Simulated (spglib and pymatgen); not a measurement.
This cell was written in a non-standard basis with a shifted origin.

```xyz
20
Lattice="5.6356 7.8239 5.4988 0.0000 7.8239 -5.4988 0.0000 7.8239 0.0000" Properties=species:S:1:pos:R:3 pbc="T T T"
Fe     2.7937    11.2054     0.2420
Fe     5.6115    15.1173     2.9914
Fe     2.7937    15.1173     0.2420
Fe     5.6115    19.0293     2.9914
O      0.0990     5.3375    -2.9793
O      1.6294    10.8471    -3.6444
O      2.6706     9.2494    -0.2299
O      1.1401    11.5637    -0.8950
O      1.6294    15.4757    -3.6444
O      5.4884    17.0733     3.4633
O      4.4472    10.8471     1.3790
O      1.1401     6.9351    -0.8950
O      4.4472    15.4757     1.3790
O      3.9580    19.3876    -1.3704
O      3.9580    14.7590    -1.3704
O      2.9168    13.1614     0.7139
Pr     2.5084    13.1614    -2.4438
Pr     5.3262    20.9853     0.1784
Pr     3.0790     9.2494     2.9278
Pr     0.2612     9.2494    -5.1932
```

**Question.** Find the space group, the conventional cell and the occupied Wyckoff positions.

**Answer.** Orthorhombic, point group mmm, Pearson symbol oP20; the primitive cell holds 20 atoms. Sites, in one of the equivalent choices of origin:

Space group Pnma (No. 62); a = 5.636 Å, b = 7.824 Å, c = 5.499 Å, α = 90.00°, β = 90.00°, γ = 90.00°

| atom | site | symmetry | x | y | z |
|---|---|---|---|---|---|
| Pr | 4c | .m. | 0.0506 | 0.2500 | 0.9884 |
| Fe | 4b | -1 | 0.0000 | 0.0000 | 0.5000 |
| O | 8d | 1 | 0.2066 | 0.5458 | 0.2068 |
| O | 4c | .m. | 0.4782 | 0.2500 | 0.0858 |

The structure is the DFT-relaxed one (GGA, GGA+U or r2SCAN) of Materials Project entry mp-22341. By spglib and pymatgen, symprec 0.01 Å.
